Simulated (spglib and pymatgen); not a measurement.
KHCO3 in P2₁/c

Space group P2₁/c (No. 14); a = 3.652 Å, b = 5.607 Å, c = 15.002 Å, α = 90.00°, β = 103.74°, γ = 90.00°

| atom | site | symmetry | x | y | z |
|---|---|---|---|---|---|
| K | 4e | 1 | 0.2925 | 0.0253 | 0.1659 |
| H | 4e | 1 | 0.4555 | 0.1914 | 0.4855 |
| C | 4e | 1 | 0.1473 | 0.0157 | 0.3809 |
| O | 4e | 1 | 0.0961 | 0.5325 | 0.1936 |
| O | 4e | 1 | 0.7202 | 0.3209 | 0.0810 |
| O | 4e | 1 | 0.2766 | 0.2231 | 0.4231 |

Describe the stacking of atomic layers parallel to (100) and the surface mesh of an ideal cut.

Surface mesh 5.607 Å × 15.002 Å, angle 90.0°, area 84.11 Å². The stacking repeats (up to a lateral shift) every 3.548 Å. Layers (atoms within 0.1 Å grouped), per mesh:

```
layer  height (Å)  atoms  gap to next (Å)
-----  ----------  -----  ---------------
1            0.00     O2             0.18
2            0.18     C2             0.48
3            0.66  O4 K2             0.61
4            1.28     H2             0.32
5            1.59     H2             0.61
6            2.20  K2 O4             0.48
7            2.68     C2             0.18
8            2.87     O2             0.68
```

Structure: Materials Project mp-634431, relaxed with DFT. By spglib and pymatgen, symprec 0.01 Å.
